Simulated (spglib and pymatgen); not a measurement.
YAl₃Ni in Pnma

Space group Pnma (No. 62); a = 8.1096 Å, b = 4.0271 Å, c = 10.6083 Å, α = 90.00°, β = 90.00°, γ = 90.00°

```
atom  site  symmetry       x       y       z
----  ----  --------  ------  ------  ------
Y       4c       .m.  0.1866  0.2500  0.0093
Al      4c       .m.  0.0541  0.2500  0.5832
Al      4c       .m.  0.3851  0.2500  0.2838
Al      4c       .m.  0.1435  0.7500  0.2233
Ni      4c       .m.  0.1069  0.2500  0.3575
```

Q: Decompose the zone-centre vibrations into irreducible representations and say which are IR or Raman active.

A: Point group mmm, 20 atoms in the primitive cell, 60 modes. Γ = 10Ag + 5B1g + 10B2g + 5B3g + 5Au + 10B1u + 5B2u + 10B3u. Acoustic: B1u + B2u + B3u. IR active: 9B1u + 4B2u + 9B3u. Raman active: 10Ag + 5B1g + 10B2g + 5B3g. Silent: 5Au. (Labels as in phonopy's character tables, standard setting.)

Q: Which tensor components does the point group allow?

A: 
```
Property                                                                                Value
------------------------  -------------------------------------------------------------------
Point group                                                                               mmm
Centre of inversion                                                                       yes
Chiral (Sohncke) group                                                                     no
Spontaneous polarisation                                                            forbidden
Dielectric tensor                                       3 independent; non-zero ε11, ε22, ε33
Piezoelectric tensor                                                                 all zero
Elastic tensor            9 independent; non-zero C11, C12, C13, C22, C23, C33, C44, C55, C66
```

(Cartesian frame: a along x, b in the xy plane; Voigt indices.)

Structure: Materials Project mp-4054, relaxed with DFT. Analysis: spglib and pymatgen, 0.01 Å.
